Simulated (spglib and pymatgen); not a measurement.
Simulated powder pattern, Cu Kα, λ = 1.54184 Å (kinematic, ideal powder, no thermal factors, no anomalous dispersion; the 14 strongest lines at most, above 1 %, up to 2θ = 90°):

```csv
2θ (°),I/Imax (%)
10.71,100
11.75,52
13.23,28
17.14,21
21.31,23
21.52,28
25.87,72
26.62,93
27.40,55
27.67,46
27.84,36
28.11,34
28.24,29
29.06,54
```

### Question
Pick the candidate that matches the pattern.
A) RbPrP3HO10, P-1 (No. 2), a = 7.1986 Å, b = 7.9837 Å, c = 9.0718 Å, α = 70.67°, β = 73.19°, γ = 82.67°
B) Rb2CuP4H8O16, P-1 (No. 2), a = 7.0267 Å, b = 7.6088 Å, c = 7.9210 Å, α = 84.99°, β = 72.95°, γ = 85.31°
C) RbMnP3HO10, C2/c (No. 15), a = 12.4092 Å, b = 8.4819 Å, c = 9.2669 Å, α = γ = 90.00°, β = 109.48°
D) Rb2NiP4H8O16, P-1 (No. 2), a = 7.0459 Å, b = 7.4133 Å, c = 7.7647 Å, α = 82.51°, β = 71.69°, γ = 86.93°

### Answer
A, RbPrP3HO10, P-1 (No. 2), a = 7.1986 Å, b = 7.9837 Å, c = 9.0718 Å, α = 70.67°, β = 73.19°, γ = 82.67°

Other candidates: Rb2CuP4H8O16, DFT-relaxed, Materials Project mp-1196858; RbMnP3HO10, DFT-relaxed, Materials Project mp-24609; Rb2NiP4H8O16, DFT-relaxed, Materials Project mp-1198723.

Structure: Materials Project mp-601292, relaxed with DFT. Analysis: spglib and pymatgen, 0.01 Å.
